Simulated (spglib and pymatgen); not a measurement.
# Zr$_{2}$Ni in I4/mcm

Space group I4/mcm (No. 140); a = 6.4710 Å, b = 6.4710 Å, c = 5.2399 Å, α = 90.00°, β = 90.00°, γ = 90.00°

```
atom  site  symmetry       x       y       z
----  ----  --------  ------  ------  ------
Zr      8h      m.2m  0.3356  0.1644  0.0000
Ni      4a       422  0.0000  0.0000  0.2500
```

Do the factor-group analysis of the Γ-point phonons.

Point group 4/mmm, 6 atoms in the primitive cell, 18 modes. Γ = A1g + 2A2g + B1g + B2g + 2Eg + 2A2u + B1u + 3Eu. Acoustic: A2u + Eu. IR active: A2u + 2Eu. Raman active: A1g + B1g + B2g + 2Eg. Silent: 2A2g + B1u. (Labels as in phonopy's character tables, standard setting.)

The structure is the DFT-relaxed one (GGA, GGA+U or r2SCAN) of Materials Project entry mp-328. By spglib and pymatgen, symprec 0.01 Å.
